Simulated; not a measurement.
Species: SiF, charge 0, doublet. SiF (SMILES F[Si], doublet).
B3LYP-D3(BJ)/def2-TZVP minimum from the program:
```xyz
2

Si     0.0000     0.0000    -0.6335
F      0.0000     0.0000     0.9854
```
Charge 0, spin multiplicity 2.

Hartree-Fock and CCSD correlation energies in hartree. Open shells are spin-unrestricted; no spin-orbit coupling. Correlated methods leave the cores frozen. No relativity.

| basis | X | E(HF) | E(corr, CCSD) |
|---|---|---|---|
| cc-pV(T+d)Z | 3 | -388.41703 | -0.34075 |
| cc-pV(Q+d)Z | 4 | -388.43036 | -0.36752 |
| cc-pV(5+d)Z | 5 | -388.43329 | withheld |

### Question
Fit E(corr) = E∞ + A/X³ to X = 3 and 4, predict X = 5, and compare with the run.

### Answer
A = (-0.34075 - (-0.36752))/(1/27 - 1/64) = 1.2502; E∞ = -0.36752 - A/64 = -0.38705; at X = 5, E∞ + A/125 = -0.37705. The run gave -0.37758, 0.53 mEh below the prediction. The same form on X = 4 and 5 gives E∞ = -0.38813, 1.08 mEh below the first estimate.
